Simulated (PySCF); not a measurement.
Gas-phase reaction: 2 C3H6 (propylene) → C6H6 + 6 H

Computed with PySCF and rigid-rotor harmonic-oscillator thermochemistry at 1 bar. 'Table' is the NASA 1993 thermochemical table (part measured, part estimated). † marks an energy on the PBE0/def2-TZVP geometry and frequencies; other levels use their own. 6-31G* has spherical d functions here. Open shells (unrestricted): H (multiplicity 2); the rest are closed-shell singlets. B3LYP is the form with VWN-RPA correlation.

Levels: a) LDA/def2-TZVP†; b) PBE0/def2-SVP†; c) B3LYP/6-31G*; d) BLYP/def2-TZVP†; e) HF/def2-TZVP†.

Q: Order the levels by the distance of their ΔH°(298 K) from the table for this reaction, closest first.

A: c (+1 kJ), d (-23 kJ), a (+51 kJ), b (-79 kJ), e (-293 kJ)

The table gives 1351 kJ. The order holds for this reaction alone, and for the 1993 entries, some of which have been revised since.
